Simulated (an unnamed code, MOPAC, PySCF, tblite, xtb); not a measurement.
Potential energy surface of H3Ge, doublet: map of symmetric stretch and umbrella angle. Scanned: Ge-H bond length and angle between the Ge-H bonds and the threefold axis (90 = planar).

Levels of theory: GFN2-xTB, 300 K electronic temperature (tblite); UHF/def2-SVP (PySCF); FCI/cc-pVDZ = full CI/cc-pVDZ, cores with 3d frozen in the unnamed code; UHF/cc-pVDZ (unnamed code); MP2/cc-pVDZ = unnamed code with MP2 on UHF/cc-pVDZ, cores with 3d frozen; CCSD/cc-pVDZ = CCSD on UHF/cc-pVDZ, cores with 3d frozen run with the unnamed code; CCSD(T)/cc-pVDZ = CCSD(T) on UHF/cc-pVDZ, cores with 3d frozen run with the unnamed code; CASSCF(7,7)/cc-pVDZ (unnamed code); MRCISD+Q/cc-pVDZ = FIC MRCISD+Q on CASSCF(7,7)/cc-pVDZ, cores with 3d frozen (unnamed code); NEVPT2/cc-pVDZ = SC NEVPT2 on CASSCF(7,7)/cc-pVDZ, cores with 3d frozen (unnamed code); NEVPT4(SD)/cc-pVDZ = FIC NEVPT4(SD) on CASSCF(7,7)/cc-pVDZ, cores with 3d frozen (unnamed code); CCSDT/cc-pVDZ = CCSDT on UHF/cc-pVDZ, cores with 3d frozen run with the unnamed code; CCSDT(Q)/cc-pVDZ = CCSDT(Q) on UHF/cc-pVDZ, cores with 3d frozen (unnamed code); UKS-BLYP/cc-pVDZ = unrestricted BLYP/cc-pVDZ run with the unnamed code; UKS-B3LYP/cc-pVDZ = unrestricted B3LYP/cc-pVDZ run with the unnamed code; UKS-PBE/cc-pVDZ = unrestricted PBE/cc-pVDZ (unnamed code); AM1, unrestricted, heats of formation (MOPAC); PM3, unrestricted, heats of formation (MOPAC); GFN1-xTB (xtb); UKS-B3LYP/6-31G* = unrestricted B3LYP/6-31G*, spherical d (PySCF); UKS-LDA (SVWN5)/6-31G* = unrestricted LDA (SVWN5)/6-31G*, spherical d run with PySCF 2.14.0; UHF/3-21G = unrestricted Hartree-Fock/3-21G in PySCF 2.14.0; UMP2/3-21G = unrestricted MP2 (frozen core)/3-21G in PySCF.

Energies in kcal/mol at chosen points (x: Ge-H bond length (Å); y: angle between the Ge-H bonds and the threefold axis (90 = planar) (°)), relative to x = 1.57, y = 106.73:

```tsv
method	(1.36, 101.15)	(1.79, 126.76)	(1.87, 126.76)	(1.70, 94.83)	(1.93, 126.76)	(1.51, 122.49)	(1.36, 90)
GFN2-xTB	18.7	10.5	15.1	23.5	18.8	-1.3	24.9
UHF	24.2	46.2	60.2	22.5	71.3	14.5	26.9
FCI/cc-pVDZ	26.3	37.7	49.3	17.8	58.8	13.7	28.1
UHF/cc-pVDZ	24.4	45.6	59.4	22.2	70.4	14.7	27.1
MP2/cc-pVDZ	24.7	42.2	56.1	20.1	68.0	13.6	26.7
CCSD/cc-pVDZ	25.9	38.8	50.9	18.3	60.9	13.7	27.8
CCSD(T)/cc-pVDZ	26.1	38.0	49.9	18.0	59.6	13.7	28.0
CASSCF(7,7)/cc-pVDZ	29.5	34.1	44.4	15.4	53.0	15.0	31.5
MRCISD+Q/cc-pVDZ	26.0	37.7	49.4	17.9	59.0	13.5	27.9
NEVPT2/cc-pVDZ	27.0	36.0	47.1	16.6	56.2	14.0	28.5
NEVPT4(SD)/cc-pVDZ	26.2	37.4	49.0	17.6	58.5	13.6	27.9
CCSDT/cc-pVDZ	26.3	37.7	49.4	17.9	58.9	13.7	28.1
CCSDT(Q)/cc-pVDZ	26.3	37.7	49.3	17.8	58.9	13.7	28.1
UKS-BLYP/cc-pVDZ	27.3	31.1	40.7	15.5	48.7	13.5	28.4
UKS-B3LYP/cc-pVDZ	25.0	35.6	46.6	17.8	55.7	13.2	26.3
UKS-PBE/cc-pVDZ	26.5	33.0	43.4	15.6	52.0	13.3	27.4
AM1	17.3	37.1	50.7	7.6	61.6	11.7	16.6
PM3	2.7	48.0	66.4	18.6	80.5	8.2	1.7
GFN1-xTB	18.3	26.7	38.4	26.2	47.7	0.0	24.6
UKS-B3LYP/6-31G*	26.0	35.0	46.1	17.6	55.2	12.7	27.4
UKS-LDA (SVWN5)/6-31G*	25.0	33.3	44.2	16.0	53.2	11.9	25.9
UHF/3-21G	22.0	44.6	57.4	19.5	67.8	16.4	23.8
UMP2/3-21G	24.0	40.3	52.2	16.9	62.7	17.0	25.4
```
